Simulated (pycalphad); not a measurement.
# Phase fractions of Al-65.11Cr (wt.%)

All values are pycalphad results on the COST 507 light-alloy database (1999) (1 atm), not direct measurements. The database dates from 1999; later assessments differ in places, in temperatures and in the compounds included. Phase fractions are per mole of atoms. Diffusion is slow at the low end, where real alloys seldom reach equilibrium.

```json
[
 {"T (°C)": "1537", "LIQUID": "1.000", "BCC_A2": "-", "AL8CR5_H": "-", "AL8CR5_L": "-", "ALCR2": "-"},
 {"T (°C)": "1457", "LIQUID": "0.797", "BCC_A2": "0.203", "AL8CR5_H": "-", "AL8CR5_L": "-", "ALCR2": "-"},
 {"T (°C)": "1377", "LIQUID": "0.530", "BCC_A2": "0.470", "AL8CR5_H": "-", "AL8CR5_L": "-", "ALCR2": "-"},
 {"T (°C)": "1297", "LIQUID": "-", "BCC_A2": "0.613", "AL8CR5_H": "0.387", "AL8CR5_L": "-", "ALCR2": "-"},
 {"T (°C)": "1217", "LIQUID": "-", "BCC_A2": "0.592", "AL8CR5_H": "0.408", "AL8CR5_L": "-", "ALCR2": "-"},
 {"T (°C)": "1137", "LIQUID": "-", "BCC_A2": "0.572", "AL8CR5_H": "0.428", "AL8CR5_L": "-", "ALCR2": "-"},
 {"T (°C)": "1057", "LIQUID": "-", "BCC_A2": "0.522", "AL8CR5_H": "-", "AL8CR5_L": "0.478", "ALCR2": "-"},
 {"T (°C)": "977", "LIQUID": "-", "BCC_A2": "0.479", "AL8CR5_H": "-", "AL8CR5_L": "0.521", "ALCR2": "-"},
 {"T (°C)": "897", "LIQUID": "-", "BCC_A2": "0.444", "AL8CR5_H": "-", "AL8CR5_L": "0.556", "ALCR2": "-"},
 {"T (°C)": "817", "LIQUID": "-", "BCC_A2": "-", "AL8CR5_H": "-", "AL8CR5_L": "0.619", "ALCR2": "0.381"},
 {"T (°C)": "737", "LIQUID": "-", "BCC_A2": "-", "AL8CR5_H": "-", "AL8CR5_L": "0.619", "ALCR2": "0.381"},
 {"T (°C)": "657", "LIQUID": "-", "BCC_A2": "-", "AL8CR5_H": "-", "AL8CR5_L": "0.619", "ALCR2": "0.381"},
 {"T (°C)": "577", "LIQUID": "-", "BCC_A2": "-", "AL8CR5_H": "-", "AL8CR5_L": "0.619", "ALCR2": "0.381"},
 {"T (°C)": "497", "LIQUID": "-", "BCC_A2": "-", "AL8CR5_H": "-", "AL8CR5_L": "0.619", "ALCR2": "0.381"},
 {"T (°C)": "417", "LIQUID": "-", "BCC_A2": "-", "AL8CR5_H": "-", "AL8CR5_L": "0.619", "ALCR2": "0.381"},
 {"T (°C)": "337", "LIQUID": "-", "BCC_A2": "-", "AL8CR5_H": "-", "AL8CR5_L": "0.619", "ALCR2": "0.381"},
 {"T (°C)": "257", "LIQUID": "-", "BCC_A2": "-", "AL8CR5_H": "-", "AL8CR5_L": "0.619", "ALCR2": "0.381"}
]
```

Database names, with the compositions (at.%) that they take in these runs: AL8CR5_H: Al 62 Cr 38; AL8CR5_L: Al 62 Cr 38; ALCR2: Cr 67 Al 33. BCC_A2 is bcc.
